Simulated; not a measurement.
DFT, PBE, plane waves, the program's default PAW files: diamond-structure Si, atoms displaced (Si64), 64 atoms. Basis and mesh were picked for this test and aren't claimed converged.

Input for the program:
```yaml
crystal:
  lattice:
    - [10.862, 0.0, 0.0]
    - [0.0, 10.862, 0.0]
    - [0.0, 0.0, 10.862]
  atoms:
    - { symbol: Si, position: [0.001389, 0.996375, 0.000039] }
    - { symbol: Si, position: [0.129303, 0.12369, 0.129899] }
    - { symbol: Si, position: [0.997929, 0.247701, 0.251185] }
    - { symbol: Si, position: [0.125008, 0.375147, 0.37695] }
    - { symbol: Si, position: [0.249867, 0.003965, 0.249356] }
    - { symbol: Si, position: [0.374248, 0.126805, 0.376184] }
    - { symbol: Si, position: [0.246493, 0.251766, 0.998593] }
... (54 lines of coordinates left out) ...
    - { symbol: Si, position: [0.870359, 0.628433, 0.878081] }
    - { symbol: Si, position: [0.747269, 0.753144, 0.49751] }
    - { symbol: Si, position: [0.874036, 0.876508, 0.626731] }
kpoints:
  mp_grid: { grid: [2, 2, 2] }
hamiltonian:
  xc: pbe
  pseudopotentials: { kind: paw }
scf:
  occupations: { method: fixed }
output:
  forces: true
md:
  timestep: 1.0
  n_steps: 12
  ensemble: nve
  temperature: 600
  initial_velocities: maxwell_boltzmann
  seed: 7
```

The program reports k-points after symmetry: 8, bands at the start: 192, electrons: 256, plane waves at Γ: 25173, cutoff (eV): 420, FFT grid: 75×75×75, symmetry operations: 1.

Machine: one whole node with four NVIDIA GB200 cards and two Grace (Neoverse V2) sockets of 72 cores, of which 136 in all may be used; each card has its host threads on the socket beside it.

Times are medians of repeated runs, from launch to exit, start-up of the cards included. No other job ran on the node; its own services took about 4 cores, and under one core (or 1.5 %) of those that a run was pinned to. Processes are pinned to neighbouring cores unless said otherwise. Build: release build for Arm (Neoverse V2), with CUDA, one process with threads. Other compilers and libraries give other times. Scratch files lie in a memory file system.

Started as
```bash
OMP_NUM_THREADS=32 DFT_TIMINGS=1 dft run --backend cuda --devices 1 --threads 32 --max-ram 600GiB --events-out run.ndjson --runs-dir run.runs --progress --plain run.yaml
```
(1 card, 32 host threads) it takes 5.0 s and 57 SCF iterations (all cycles of the run, searches included).

### Question
What happens to the run time with 1 card, 4 host threads?

### Answer
About 5.3 s (3 runs within 1 %): level within 8 % or the scatter of repeats. As resolved by the program: eigensolver slots 8 against 4. Change in the result: energy equal as printed, forces (largest component) equal as printed.
